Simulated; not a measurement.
**By hand: formation energy of MgO (wurtzite, P6₃mc) from the elements**

Consider the formation energy of MgO (wurtzite, P6₃mc) from the elements. Reaction: Mg (hcp) + 1/2 O2 (gas) → MgO (wurtzite). The sign is products less reactants. The value is per atom of the solid.

MgO (wurtzite, P6₃mc), 4 atoms in the cell, strained: lattice held at the given values; this is a cell whose start was taken from, or built on, an entry of a structure database, and that this text hasn't matched to a measured one. Conventional cell: a = b = 3.308 Å, c = 4.983 Å, α = β = 90.00°, γ = 120.00°.

Setting: static, neutral cells (PAW) whose structures rest at the PBE level. The program runs with its PAW set soft_1. Other levels take these structures. The lattices are those relaxed with PBE or held as stated, so at other levels the solids can be strained, which adds to the spread. A dispersion term (D3(BJ), or D4 for r2SCAN) was computed beside these levels and is taken off wherever the name lacks it. Space groups of crystals are read within 0.01 Å.

Total energies of the cells in eV, at zero smearing width. They compare only within one column; the weights balance every element.

```csv
cell,atoms,weight,PBE,LDA
MgO (wurtzite),4,+1,-4987.99052,-4919.55002
Mg (hcp),2,−1,-3847.60560,-3803.18999
O2 (gas),2,−1,-1129.95062,-1104.71534
```

PBE: (-4987.99052) − (-3847.60560) − (-1129.95062) = -10.434 eV; dividing by 4 atoms gives -2.61 eV/atom.

LDA: (-4919.55002) − (-3803.18999) − (-1104.71534) = -11.645 eV; dividing by 4 atoms gives -2.91 eV/atom.

What follows from the PBE value: A formula unit of MgO has 2 atoms, so it forms with -2.6086 × 2 = -5.217 eV, or -503.4 kJ/mol at 96.485 kJ/mol per eV.
